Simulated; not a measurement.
Breaking a bond: Si₂, triplet.

Method: FIC MRCISD+Q on CASSCF(8,8)/cc-pVQZ, frozen core.

### Question
Relative to R = 2.25 Å, what are the energies at R = 2.18, 2.34, 2.38, 2.46 Å?

### Answer
4.7 kJ/mol at 2.18 Å, 3.5 kJ/mol at 2.34 Å, 7.6 kJ/mol at 2.38 Å, 19.4 kJ/mol at 2.46 Å.

The natural occupations jump between 2.04 and 2.13 Å in the active space behind MRCISD+Q.
